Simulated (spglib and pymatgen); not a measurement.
Here is the system:

```
W(S4Cl3)2
1.0
    8.07940     0.00000     0.00000
   -0.02076     8.07997     0.00000
   -1.57688    -2.37238    12.66909
W S Cl
2 16 12
Direct
  0.77590   0.28770   0.10810
  0.22410   0.71230   0.89190
  0.24420   0.55940   0.34020
  0.75580   0.44060   0.65980
  0.09150   0.72750   0.41790
  0.90850   0.27250   0.58210
  0.02980   0.91130   0.33100
  0.97020   0.08870   0.66900
  0.18510   0.11690   0.38680
  0.81490   0.88310   0.61320
  0.37570   0.10920   0.29500
  0.62430   0.89080   0.70500
  0.58000   0.01000   0.36830
  0.42000   0.99000   0.63170
  0.58890   0.75970   0.30430
  0.41110   0.24030   0.69570
  0.51270   0.37770   0.59990
  0.48730   0.62230   0.40010
  0.74380   0.24400   0.92760
  0.25620   0.75600   0.07240
  0.81010   0.33530   0.28940
  0.18990   0.66470   0.71060
  0.86350   0.56010   0.11310
  0.13650   0.43990   0.88690
  0.50470   0.37260   0.10840
  0.49530   0.62740   0.89160
  0.68810   0.01540   0.10350
  0.31190   0.98460   0.89650
  0.04650   0.20030   0.10820
  0.95350   0.79970   0.89180
```

Q: What is the symmetry of this crystal? Give space group, standard cell and sites.

A: Triclinic, point group -1, Pearson symbol aP30; the primitive cell holds 30 atoms. Sites, in one of the equivalent choices of origin:

Space group P-1 (No. 2); a = 8.079 Å, b = 8.080 Å, c = 12.985 Å, α = 100.51°, β = 96.97°, γ = 90.15°

| atom | site | symmetry | x | y | z |
|---|---|---|---|---|---|
| W | 2i | 1 | 0.7759 | 0.2877 | 0.1081 |
| S | 2i | 1 | 0.2442 | 0.5594 | 0.3402 |
| S | 2i | 1 | 0.0915 | 0.7275 | 0.4179 |
| S | 2i | 1 | 0.0298 | 0.9113 | 0.3310 |
| S | 2i | 1 | 0.1851 | 0.1169 | 0.3868 |
| S | 2i | 1 | 0.3757 | 0.1092 | 0.2950 |
| S | 2i | 1 | 0.5800 | 0.0100 | 0.3683 |
| S | 2i | 1 | 0.4111 | 0.2403 | 0.6957 |
| S | 2i | 1 | 0.5127 | 0.3777 | 0.5999 |
| Cl | 2i | 1 | 0.2562 | 0.7560 | 0.0724 |
| Cl | 2i | 1 | 0.8101 | 0.3353 | 0.2894 |
| Cl | 2i | 1 | 0.1365 | 0.4399 | 0.8869 |
| Cl | 2i | 1 | 0.5047 | 0.3726 | 0.1084 |
| Cl | 2i | 1 | 0.6881 | 0.0154 | 0.1035 |
| Cl | 2i | 1 | 0.0465 | 0.2003 | 0.1082 |

Coordinates from mp-28575 of the Materials Project (computed, not measured). (spglib and pymatgen; tolerance 0.01 Å.)
